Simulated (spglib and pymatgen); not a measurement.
Space group R-3m, hexagonal axes (No. 166); a = 4.342 Å, b = 4.342 Å, c = 18.397 Å, α = 90.00°, β = 90.00°, γ = 120.00°

```json
[
 {"atom": "Li", "site": "6c", "symmetry": "3m", "x": "0.0000", "y": "0.0000", "z": "0.3590"},
 {"atom": "Li", "site": "6c", "symmetry": "3m", "x": "0.0000", "y": "0.0000", "z": "0.2050"},
 {"atom": "Si", "site": "6c", "symmetry": "3m", "x": "0.0000", "y": "0.0000", "z": "0.0615"}
]
```

Problem. Do the factor-group analysis of the Γ-point phonons.

Solution. Point group -3m, 6 atoms in the primitive cell, 18 modes. Γ = 3A1g + 3Eg + 3A2u + 3Eu. Acoustic: A2u + Eu. IR active: 2A2u + 2Eu. Raman active: 3A1g + 3Eg. Silent: none. (Labels as in phonopy's character tables, standard setting.)

Structure: Materials Project mp-27705, relaxed with DFT. (spglib and pymatgen; tolerance 0.01 Å.)
